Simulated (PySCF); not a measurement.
Gas-phase reaction: SF₂ + 4 F = SF₆

Computed with PySCF (xtb for GFN2) and rigid-rotor harmonic-oscillator thermochemistry at 1 bar. 'Table' is the NASA 1993 thermochemical table (part measured, part estimated). † marks an energy on the PBE0/def2-TZVP geometry and frequencies; other levels use their own. MP2 and CCSD(T) freeze the core. 6-31G* has spherical d functions here. Open shells (unrestricted): F (multiplicity 2, electronic degeneracy 6); the rest are closed-shell singlets. GFN2 has no spin-polarisation term. Spin-orbit splitting is ignored; it lowers the true energy and changes the entropy of F. B3LYP is the form with VWN-RPA correlation. MP2 isn't extrapolated to the basis-set limit; its ΔH°(298 K) is -1119.1 kJ in def2-SVP and -1319.9 kJ in def2-TZVPP. CCSD(T) isn't extrapolated to the basis-set limit; its ΔH°(298 K) is -1001.2 kJ in def2-SVP and -1189.2 kJ in def2-TZVPP. The harmonic model lacks anharmonicity and excited electronic states, which grow with temperature; levels with a mode under 35 cm⁻¹ are left out. The table's entry may be an old estimate for SF₂ (not checked at source).

ΔH° and ΔS° at 298 K: table -1241 kJ, -601 J/K; B3LYP/6-31G* -1153 kJ, -604 J/K; CCSD(T)/def2-SVP† -1001 kJ, -608 J/K; GFN2-xTB -1534 kJ, -592 J/K; M06-2X/def2-TZVP† -1234 kJ, -608 J/K; MP2/def2-SVP† -1119 kJ, -608 J/K.

### Question
With the heat capacities included, give log10 K at 600, 800, 1400, 1600, 1800 K for each.

### Answer
| T (K) | table | B3LYP/6-31G* | CCSD(T)/def2-SVP† | GFN2-xTB | M06-2X/def2-TZVP† | MP2/def2-SVP† |
|---|---|---|---|---|---|---|
| 600 | 76.4 | 68.7 | 55.2 | 102.5 | 75.5 | 65.5 |
| 800 | 49.3 | 43.5 | 33.4 | 69.1 | 48.6 | 41.1 |
| 1400 | 14.4 | 11.2 | 5.3 | 26.3 | 14.0 | 9.7 |
| 1600 | 8.6 | 5.9 | 0.7 | 19.2 | 8.3 | 4.5 |
| 1800 | 4.2 | 1.7 | -2.9 | 13.7 | 3.9 | 0.5 |
Ten kJ in ΔG° is worth 0.87 decades in K at 600 K and 0.29 at 1800 K. Holding ΔH° and ΔS° at their 298 K values would give 4.6 (table), 1.9 (B3LYP/6-31G*), -2.7 (CCSD(T)/def2-SVP†) at 1800 K.
